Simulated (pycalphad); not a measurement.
Computed with pycalphad from the COST 507 light-alloy database (1999), at 1 atm. The database dates from 1999; later assessments differ in places, in temperatures and in the compounds included. Kinetics are ignored, which matters at the lower temperatures.

Question: How does the equilibrium phase assembly of Mo-82.5Ti (at.%) change on cooling from 3100 K to 550 K?

Answer: 
```csv
T (K),phases above,phases below
2106.4,liquid,bcc + liquid
2047.7,bcc + liquid,bcc
877.1,bcc,bcc + hcp
```
Changes were sought between steps of 75 K, so a narrower field can be missed.
